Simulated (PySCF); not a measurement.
Gas-phase reaction: 2 BF(OH)2 + BF3 → 2 F2 + 2 HBO2 + BH2F

Energies from PySCF, thermal terms from the rigid-rotor harmonic-oscillator model, ideal gas at 1 bar. † marks an energy on the PBE0/def2-TZVP geometry and frequencies; other levels use their own. MP2 and CCSD(T) freeze the core. All species are closed-shell singlets. B3LYP is the form with VWN-RPA correlation. BF(OH)2, BH2F: computed as isolated molecules; such fragments, hydroxides, amides, oligomers or adducts are transient or little studied in the gas. MP2 isn't extrapolated to the basis-set limit. CCSD(T) isn't extrapolated to the basis-set limit.

```
level                ΔH°(298 K), kJ
-------------------  --------------
B3LYP/def2-TZVP†               1773
BLYP/def2-TZVP†                   ?
CCSD(T)/def2-TZVPP†               ?
M06-2X/def2-TZVP†              1888
MP2/def2-TZVPP†                1879
PBE0/def2-TZVP                    ?
```

Task: Fill in the missing entries.

Result: 
- BLYP/def2-TZVP†, ΔH°(298 K), kJ: 1672
- CCSD(T)/def2-TZVPP†, ΔH°(298 K), kJ: 1827
- PBE0/def2-TZVP, ΔH°(298 K), kJ: 1825
